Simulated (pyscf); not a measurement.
PySCF, gas phase, ωB97X-D3(BJ)/def2-SVP geometries. Correlated levels are frozen-core, on RHF or UHF. ΔMP2 is the change of the MP2 total energy from the triple- to the quadruple-zeta basis.

Q: For the elementary gas-phase step H₃C–CH=N• → HC≡N + CH₃• (doublet surface; C–C broken, none formed), what barrier and reaction energy does CCSD(T)/def2-TZVPP + ΔMP2(QZVPP) give, measured from the reactant's lowest minimum found?

A: ΔE‡ = 124.5 kJ/mol, ΔE = +89.1 kJ/mol. Zero-point energy shifts the barrier by -14.9 kJ/mol. It is a bond scission, with an imaginary mode of 517i cm⁻¹. This is the saddle that the search found; another between the same sides may lie lower. The CCSD(T) − MP2 part came from the unnamed code, without density fitting, on the same reference. A UHF reference is spin-contaminated (<S²> up to 0.99), which harms MP2 most.
